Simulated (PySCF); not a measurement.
Another site gives an ion 57526.20 eV lower (`O[SiH2]Br`) at the level CAM-B3LYP-D3(BJ)/def2-TZVPD (PySCF).

Excitations are Tamm–Dancoff values on a coarser integration grid.

Cartesian coordinates (Å):
```xyz
6

O      1.2220     0.1165    -0.4286
Si    -0.3429    -0.1744    -0.0769
Cl    -1.1673     1.3795     0.9900
H      1.8650     0.2381     0.2732
H     -1.0404    -0.2791    -1.3623
H     -0.5046    -1.3735     0.7625
```
Charge 0, multiplicity 1.

Q: What is the computed HOMO, dipole moment, S1 oscillator strength, T1 excitation (TDA) and HOMO–LUMO gap (CAM-B3LYP-D3(BJ)/def2-TZVPD run with PySCF)?

A: 
```json
{
 "HOMO": "-10.32 eV",
 "dipole_moment": "1.45 D",
 "S1 oscillator strength": "0.002",
 "T1 excitation (TDA)": "7.22 eV",
 "HOMO–LUMO gap": "10.65 eV"
}
```
